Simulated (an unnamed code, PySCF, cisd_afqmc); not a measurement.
Species: GeSi, charge 0, triplet. GeSi (SMILES [Si]=[Ge], triplet).
B3LYP-D3(BJ)/def2-TZVP minimum from the unnamed code:
```
Si
Ge 1 2.3372
```
Charge 0, spin multiplicity 3.

Atomisation energy term by term, kcal/mol (programs: unnamed code, cisd_afqmc). Open shells are spin-unrestricted; no spin-orbit coupling. Correlated methods leave the cores frozen (noble-gas shells, and filled d and f shells in the p block). No relativity. AFQMC is phaseless with a CISD trial state; ± is one standard error, without the phaseless bias. Outlying blocks are dropped, and bars are widened where a walk drifts. Over all cases where full CI ran beside it in this data, AFQMC minus full CI had a median of +0.1 mEh and passed +0.4 mEh in a tenth of the cases. CBS(X,Y): correlation extrapolated as X^-3, Hartree-Fock from the larger set. A bracket is a step between two methods taken in the basis named.

```csv
term,basis,kcal/mol
Hartree-Fock,def2-QZVPP,35.75
CCSD correlation,"CBS(def2-TZVPP,def2-QZVPP)",29.70
(T),"CBS(def2-TZVPP,def2-QZVPP)",4.45
CCSDT(Q) - CCSD(T),def2-QZVPP,0.73
CCSDTQ - CCSDT(Q),def2-SVP,0.03
minus zero-point energy,Hessian by PySCF at B3LYP-D3(BJ)/def2-TZVP,-0.57
sum: D0,,70.1
```

The step beyond CCSD(T) by other levels: CCSDTQ in def2-SVP 0.88; AFQMC/CISD in def2-SVP 0.21 ± 0.24; CCSDT(Q) in def2-SVP 0.85; CCSDT(Q) in def2-TZVPP 0.74 kcal/mol.
